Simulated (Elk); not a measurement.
Band structure of Lu₃Si (P1, 4 atoms in the cell).

```yaml
crystal:
  lattice:
    - [-2.19456, 2.19456, 4.95772]
    - [2.19456, -2.19456, 4.95772]
    - [2.19456, 2.19456, -4.95772]
  atoms:
    - { symbol: Lu, position: [0.74645, 0.24788, 0.49678] }
    - { symbol: Lu, position: [0.24561, 0.75172, 0.50060] }
    - { symbol: Lu, position: [0.50132, 0.49850, 0.99904] }
    - { symbol: Si, position: [0.00663, 0.00190, 0.00357] }
```

Method: Elk 10.2.4 with PBEsol, all-electron FP-LAPW, Elk's shipped species files, LAPW+lo basis.

Settings: xctype = 22; rgkmax = 8; stype = 0; swidth = 0.00183747 Ha; ngridk = 4 4 5; gmaxvr = 16 1/bohr; nxoapwlo = 1; rmtscf = 0.98.

The starting cell comes from a database of computed structures (which also holds hypothetical and non-ambient phases and stackings), without a prior relaxation at this level. Its atoms were displaced at random from the sites of space group no. 139. Spin-orbit coupling is off. Values depend on the basis (sphere radii, cutoffs, local orbitals), which need not be converged.

Levels in eV from the Fermi level, bands 37 to 44:
```
point     37     38     39     40     41     42    43    44
-----  -----  -----  -----  -----  -----  -----  ----  ----
Γ      -1.29  -1.28  -0.45  -0.18   0.11   0.86  1.43  1.44
X      -2.00  -1.94  -1.85   0.14   0.52   1.04  1.57  2.23
Y      -2.51  -1.39  -1.33   0.42   0.45   0.89  1.55  1.91
S      -1.43  -1.17  -0.57   0.21   1.23   1.54  1.72  2.10
Z      -1.24  -0.57  -0.56  -0.17  -0.16  -0.08  0.63  2.27
S1     -1.43  -1.17  -0.57   0.21   1.23   1.54  1.72  2.10
N      -1.62  -1.20  -0.84   0.58   1.04   1.64  1.83  2.02
P      -2.33  -1.51  -0.74  -0.73   0.39   1.41  1.42  2.59
Y1     -2.51  -1.39  -1.34   0.43   0.45   0.90  1.54  1.91
```

Bands cross the Fermi level along this path, so the cell is metallic at this level.
